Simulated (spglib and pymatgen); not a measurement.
An unreduced description of a crystal follows.

```
CELL_PARAMETERS angstrom
      7.86217     0.00000     0.00000
     -3.93108     3.93108     7.63237
      0.00000     0.00000    15.26474
ATOMIC_POSITIONS crystal
  Ca 0.83374 0.24401 0.05211
  Ca 0.49134 0.24401 0.55211
  Ca 0.83374 0.92881 0.00305
  Ca 0.49134 0.24401 0.84545
  Ca 0.17614 0.92881 0.20971
  Ca 0.17614 0.92881 0.50305
  Ca 0.33374 0.58641 0.02758
  Ca 0.33374 0.58641 0.52758
  Ca 0.83374 0.24401 0.34545
  Ca 0.83374 0.92881 0.70971
  Zn 0.06320 0.81587 0.91285
  Zn 0.60428 0.35695 0.14231
  Zn 0.83374 0.35695 0.64231
  Zn 0.83374 0.81587 0.41285
  Zn 0.33374 0.58641 0.77758
  Zn 0.33374 0.58641 0.27758
```

Q: Find the space group, the conventional cell and the occupied Wyckoff positions.

A: Tetragonal, point group 4/mmm, Pearson symbol tI32; the primitive cell holds 16 atoms. Sites, in one of the equivalent choices of origin:

Space group I4/mcm (No. 140); a = 7.862 Å, b = 7.862 Å, c = 15.265 Å, α = 90.00°, β = 90.00°, γ = 90.00°

```tsv
atom	site	symmetry	x	y	z
Ca	4c	4/m..	0.0000	0.0000	0.0000
Ca	16l	..m	0.3288	0.1712	0.1467
Zn	4a	422	0.0000	0.0000	0.2500
Zn	8h	m.2m	0.1147	0.3853	0.0000
```

Coordinates from mp-2786 of the Materials Project (computed, not measured). (spglib and pymatgen; tolerance 0.01 Å.)
